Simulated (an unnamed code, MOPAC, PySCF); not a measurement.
Dimer: FH2Sb (SMILES [F][SbH2]) (first 4 atoms) with FH2Sb (SMILES [F][SbH2]); geometry from B3LYP-D3(BJ)/def2-TZVP, rigid monomers moved along the line of their centres of mass till F1···Sb6 is 4.00 Å.
(charge 0, multiplicity 1):
```xyz
8

F      1.0039    -0.0292     0.9128
Sb    -0.7070    -0.0093    -0.0477
H     -1.1484    -1.5950     0.4409
H      0.0398    -0.6568    -1.4681
F     -0.7146     0.0714     3.9550
Sb     0.9617    -0.2932     4.9074
H      1.0817    -1.9105     4.3434
H      0.0945    -0.8450     6.2995
```

Monomers are frozen at their geometry in the pair; levels with a basis set take the counterpoise correction. Rows marked so take none.

Rows in LANL2DZ carry no dispersion term and start afresh at each structure. LANL2DZ brings its own core potentials from Na on. The state reached by AM1 isn't checked.

The values were computed with the unnamed code (Gaussian basis) for Hartree–Fock, density functionals and correlated methods; MOPAC for AM1 (differences of heats of formation); PySCF for LANL2DZ rows, the dispersion terms. Each number belongs to the level named beside it. In def2 rows elements past Kr take small-core potentials, without spin–orbit coupling.

Task: One of these levels gives -70.3 meV for the interaction energy. Which one is it?
(A) PBE-D4/def2-TZVPPD
(B) AM1
(C) HF/def2-SVPD
(D) B3LYP/LANL2DZ (no counterpoise)

Result: B, AM1. The others give -116.0 (HF/def2-SVPD), -135.4 (PBE-D4/def2-TZVPPD), -157.9 (B3LYP/LANL2DZ (no counterpoise))

The unnamed code is an electronic-structure program.
